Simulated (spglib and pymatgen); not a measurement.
# KAgBr$_{3}$ in R3c

```cif
data_Ag6Br18K6
_chemical_formula_sum 'K6 Ag6 Br18'
_space_group_name_H-M_alt 'R3c :H'
_space_group_IT_number 161
_space_group_name_Hall 'R 3 -2"c'
_cell_length_a 7.61129
_cell_length_b 7.61129
_cell_length_c 17.96580
_cell_angle_alpha 90.000
_cell_angle_beta 90.000
_cell_angle_gamma 120.000
loop_
_atom_site_label
_atom_site_type_symbol
_atom_site_symmetry_multiplicity
_atom_site_Wyckoff_symbol
_atom_site_fract_x
_atom_site_fract_y
_atom_site_fract_z
_atom_site_occupancy
K1 K 6 a 0.00000 0.00000 0.25768 1
Ag1 Ag 6 a 0.00000 0.00000 0.00479 1
Br1 Br 18 b 0.10995 0.33235 0.08867 1
```

**Question.** How many optical modes are there at Γ, of which symmetry, and which show in IR and Raman spectra?

**Answer.** Point group 3m, 10 atoms in the primitive cell, 30 modes. Γ = 5A1 + 5A2 + 10E. Acoustic: A1 + E. IR active: 4A1 + 9E. Raman active: 4A1 + 9E. Silent: 5A2. (Labels as in phonopy's character tables, standard setting.)

The structure is the DFT-relaxed one (GGA, GGA+U or r2SCAN) of Materials Project entry mp-998553. Worked out with spglib and pymatgen to 0.01 Å.
